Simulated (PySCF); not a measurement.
Gas-phase reaction: 2 CuBr + 2 HCl = 2 CuCl + Br₂ + 2 H

Computed with PySCF and rigid-rotor harmonic-oscillator thermochemistry at 1 bar. † marks an energy on the PBE0/def2-TZVP geometry and frequencies; other levels use their own. MP2 freezes the core. 6-31G* has spherical d functions here. Open shells (unrestricted): H (multiplicity 2); the rest are closed-shell singlets. Br, Cu: all electrons, no relativistic terms. MP2 isn't extrapolated to the basis-set limit; its ΔH°(298 K) is 594.3 kJ in def2-SVP and 578.6 kJ in def2-TZVPP. The harmonic model lacks anharmonicity and excited electronic states, which grow with temperature; levels with a mode under 35 cm⁻¹ are left out.

```tsv
level	ΔE electronic, kJ	ΔH°(298 K), kJ	ΔS°(298 K), J/K	ΔG°(1400 K), kJ
BLYP/def2-TZVP†	596	568	78	438
HF/6-31G*	520	489	79	359
HF/def2-TZVP†	541	512	78	383
M06-2X/def2-TZVP†	613	585	78	456
MP2/def2-SVP†	623	594	78	465
PBE/def2-SVP	583	555	79	425
PBE0/def2-SVP†	604	576	78	446
PBE0/def2-TZVP	599	571	78	442
r2SCAN/def2-TZVP†	605	577	78	447
LDA/def2-TZVP†	629	601	78	472
ωB97M-V/def2-TZVP†	614	585	78	456
```
ΔH° is lowest at HF/6-31G* and highest at LDA/def2-TZVP†. No reference value is set beside these.
